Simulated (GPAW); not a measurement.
# Input and output of a self-consistent single point for Be3Fe (P1, 4 atoms in the cell) (GPAW)

Computed with PBEsol, GPAW PAW datasets PBEsol (made by gpaw-setup) (plane waves; GPAW).

Input as run:

```python
from ase import Atoms
from ase.units import GPa
from gpaw import GPAW

atoms = Atoms(['Be', 'Be', 'Be', 'Fe'],
              cell=[[3.239000, 0.000000, 0.000000],
                    [0.000000, 3.239000, 0.000000],
                    [0.000000, 0.000000, 3.239000]],
              positions=[[0.020542, 1.617861, 1.617521],
                         [1.594926, 0.021326, 1.629363],
                         [1.604555, 1.621913, -0.020979],
                         [0.018977, -0.022100, 0.013095]],
              pbc=True)

atoms.set_initial_magnetic_moments([0.0, 0.0, 0.0, 4.0])

calc = GPAW(spinpol=True,
            mode={'name': 'pw', 'ecut': 800},
            xc='PBEsol',
            kpts={'size': (6, 6, 6), 'gamma': True},
            occupations={'name': 'methfessel-paxton', 'width': 0.2, 'order': 0},
            nbands=-10,
            convergence={'density': 1e-05, 'energy': 1e-05},
            symmetry={'symmorphic': False, 'tolerance': 0.0005},
            maxiter=100)

atoms.calc = calc

energy = atoms.get_potential_energy()
print('Energy (eV):', round(energy, 6))
forces = atoms.get_forces()
print('Forces (eV/Ang):')
print(forces.round(5))
stress = atoms.get_stress()
print('Stress (GPa, Voigt):', (stress / GPa).round(4))
```

Output, abridged:

```
Input parameters:
  convergence: {density: 1e-05,
                energy: 1e-05}
  kpts: {gamma: True,
         size: (6, 6, 6)}
  maxiter: 100
  mode: {ecut: 800,
         name: pw}
  nbands: -10
  occupations: {name: methfessel-paxton,
                order: 0,
                width: 0.2}
  spinpol: True
  symmetry: {symmorphic: False,
             tolerance: 0.0005}
  xc: PBEsol

species:
  Be:
    name: Beryllium
    Z: 4.0
    valence: 2
    core: 2
    charge: 0.0
    file: Be.PBEsol.gz

    # Using partial waves for Be as LCAO basis

  Fe:
    name: Iron
    Z: 26.0
    valence: 8
    core: 18
    charge: 0.0
    file: Fe.PBEsol.gz

    # Using partial waves for Fe as LCAO basis

Reference energy: -35773.729210  # eV

Spin-polarized calculation.
Initial magnetic moment: 4.000000

Convergence criteria:
 Maximum [total energy] change in last 3 cyles: 1e-05 eV / valence electron
 Maximum integral of absolute [dens]ity change: 1e-05 electrons / valence electron
 Maximum integral of absolute [eigenst]ate change: 4e-08 eV^2 / valence electron
 Maximum number of scf [iter]ations: 100

Symmetries present (total): 1
Symmetries with fractional translations: 0
216 k-points: 6 x 6 x 6 Monkhorst-Pack grid + [1/12,1/12,1/12]
112 k-points in the irreducible part of the Brillouin zone
       k-points in crystal coordinates                weights
   0:     0.00000000    0.00000000    0.00000000          1/216
   1:     0.00000000    0.00000000    0.16666667          2/216
   2:     0.00000000    0.00000000    0.33333333          2/216
   [... 7 lines left out ...]
          ...
 111:     0.50000000    0.50000000    0.50000000          1/216

Wave functions: Plane wave expansion
  Cutoff energy: 800.000 eV
  Number of coefficients (min, max): 1724, 1775
  Pulay-stress correction: 0.000000 eV/Ang^3 (de/decut=0.000000)

Occupation numbers: Methfessel-Paxton:
  width: 0.2000  # eV
  order: 0

Eigensolver

Densities:
  Coarse grid: 24*24*24 grid
  Fine grid: 48*48*48 grid
  Total Charge: 0.000000

Density mixing:
  Method: difference
  Backend: pulay
  Linear mixing parameter: 0.05
  old densities: 5
  Damping of long wavelength oscillations: 50

Hamiltonian:
  XC and Coulomb potentials evaluated on a 48*48*48 grid
  External potential:
    NoExternalPotential

XC parameters: PBEsol with 2 nearest neighbor stencil

Number of atoms: 4
Number of atomic orbitals: 21
Number of bands in calculation: 19
Number of valence electrons: 14
Bands to converge: occupied

Density initialized from atomic densities
  19 bands from LCAO basis set

Atomic positions and initial magnetic moments

Positions:
   0 Be     0.020542    1.617861    1.617521    ( 0.0000,  0.0000,  0.0000)
   1 Be     1.594926    0.021326    1.629363    ( 0.0000,  0.0000,  0.0000)
   2 Be     1.604555    1.621913   -0.020979    ( 0.0000,  0.0000,  0.0000)
   3 Fe     0.018977   -0.022100    0.013095    ( 0.0000,  0.0000,  4.0000)

Unit cell:
           periodic     x           y           z      points  spacing
  1. axis:    yes    3.239000    0.000000    0.000000    24     0.1350
  2. axis:    yes    0.000000    3.239000    0.000000    24     0.1350
  3. axis:    yes    0.000000    0.000000    3.239000    24     0.1350

  Lengths:   3.239000   3.239000   3.239000
  Angles:   90.000000  90.000000  90.000000

Effective grid spacing dv^(1/3) = 0.1350

     iter     time        total  log10-change:  magmom
                         energy   eigst   dens
iter:   1 --:--:--   -21.808379                   +4.0127
iter:   2 --:--:--   -22.124016   -1.28  -1.23    +2.8531
iter:   3 --:--:--   -22.360326   -1.90  -1.33    +1.6252
iter:   4 --:--:--   -22.429829   -2.16  -1.42    +1.6596
iter:   5 --:--:--   -22.499009   -1.94  -1.51    +1.6571
iter:   6 --:--:--   -22.488542   -2.27  -1.71    +1.6265
   [... 3 lines left out ...]
iter:  10 --:--:--   -22.468233   -3.98  -2.74    +1.5722
iter:  11 --:--:--   -22.468290   -4.60  -2.75    +1.5725
iter:  12 --:--:--   -22.468426   -4.86  -2.73    +1.5728
iter:  13 --:--:--   -22.468115   -4.45  -2.68    +1.5728
iter:  14 --:--:--   -22.468174   -4.13  -2.82    +1.5728
iter:  15 --:--:--   -22.468147c  -5.39  -2.96    +1.5716
iter:  16 --:--:--   -22.468081c  -5.87  -2.94    +1.5705
iter:  17 --:--:--   -22.468024c  -5.28  -2.95    +1.5701
iter:  18 --:--:--   -22.467990c  -5.45  -2.99    +1.5702
iter:  19 --:--:--   -22.467965c  -5.63  -3.26    +1.5702
iter:  20 --:--:--   -22.467930c  -5.11  -3.28    +1.5704
   [... 4 lines left out ...]
iter:  25 --:--:--   -22.467936c  -6.50  -3.98    +1.5701
iter:  26 --:--:--   -22.467936c  -6.91  -4.11    +1.5701
iter:  27 --:--:--   -22.467936c  -7.29  -4.15    +1.5701
iter:  28 --:--:--   -22.467934c  -6.50  -4.21    +1.5699
iter:  29 --:--:--   -22.467934c  -7.23  -4.35    +1.5699
iter:  30 --:--:--   -22.467934c  -7.91c -4.74    +1.5699
iter:  31 --:--:--   -22.467934c  -7.84c -4.78    +1.5699
iter:  32 --:--:--   -22.467934c  -7.45c -4.79    +1.5699
iter:  33 --:--:--   -22.467934c  -8.85c -4.83    +1.5699
iter:  34 --:--:--   -22.467934c  -8.04c -4.94    +1.5699
iter:  35 --:--:--   -22.467934c  -8.77c -5.01c   +1.5699

Converged after 35 iterations.

Dipole moment: (-0.568108, 0.142511, 0.010884) |e|*Ang

Total magnetic moment: (0.000000, 0.000000, 1.569924)
Local magnetic moments:
   0 Be ( 0.000000,  0.000000, -0.007436)
   1 Be ( 0.000000,  0.000000, -0.007438)
   2 Be ( 0.000000,  0.000000, -0.007463)
   3 Fe ( 0.000000,  0.000000,  1.562047)

Energy contributions relative to reference atoms: (reference = -35773.729210)

Kinetic:        +17.141705
Potential:      -10.901210
External:        +0.000000
XC:             -28.806496
Entropy (-ST):   -0.022631
Local:           +0.109382
SIC:             +0.000000
--------------------------
Free energy:    -22.479250
Extrapolated:   -22.467934

Spin contamination: 0.087293 electrons
Showing only first 2 kpts
                      Up                     Down
 Kpt  Band  Eigenvalues  Occupancy  Eigenvalues  Occupancy
  0     5      6.67572    1.00000      7.59628    1.00000
  0     6      7.56158    1.00000      7.84927    0.99946
  0     7      7.56526    1.00000      7.88425    0.99874
  0     8      7.57037    1.00000      7.88938    0.99858

  1     5      6.69149    1.00000      7.74025    0.99997
  1     6      6.81688    1.00000      7.86787    0.99915
  1     7      8.50215    0.08876      8.91417    0.00001
  1     8      8.51046    0.07969      8.92523    0.00001

Fermi level: 8.31146

No gap
No difference between direct/indirect transitions
Energy (eV): -22.467934

Forces in eV/Ang:
  0 Be   -0.19225   -0.05160    0.04777
  1 Be    0.34750   -0.22645   -0.06567
  2 Be    0.25539   -0.09167    0.21669
  3 Fe   -0.41056    0.36962   -0.19873

Stress tensor:
     0.013821     0.001047    -0.000484
     0.001047     0.013578    -0.000227
    -0.000484    -0.000227     0.013674
Stress (GPa, Voigt): [ 2.2144  2.1755  2.1908 -0.0363 -0.0776  0.1677]
```

The run converged in 35 iterations. GPAW prints stress with tension positive.

The starting cell comes from a database of computed structures (which also holds hypothetical and non-ambient phases and stackings), without a prior relaxation at this level. Its atoms were displaced at random from the sites of space group no. 221. With one magnetic atom in the cell only a parallel order is possible.

Cost on one core of a shared machine: roughly 3 min.
